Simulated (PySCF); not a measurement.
Gas-phase reaction: 4 SnO + 3 CO2 → 4 SnO2 + C3O2

Method: PySCF energies plus ideal-gas RRHO corrections (1 bar). † marks an energy on the PBE0/def2-TZVP geometry and frequencies; other levels use their own. All species are closed-shell singlets. B3LYP is the form with VWN-RPA correlation. Sn: scalar-relativistic def2 core potential, no spin-orbit coupling. SnO2: computed as isolated molecules; such fragments, hydroxides, amides, oligomers or adducts are transient or little studied in the gas.

r2SCAN/def2-TZVP† gives ΔH°(298 K) = 1056 kJ.

Problem. What do PBE0/def2-QZVP†, PBE/def2-SVP, B3LYP/def2-TZVP† give?

Solution. PBE0/def2-QZVP†: 1116 kJ; PBE/def2-SVP: 1183 kJ; B3LYP/def2-TZVP†: 1152 kJ. For scale, ΔH°(298 K) is 1056 kJ at this level, 1185 kJ at ωB97M-V/def2-TZVP†, and runs from 1002 to 1432 kJ over the 18 levels computed.
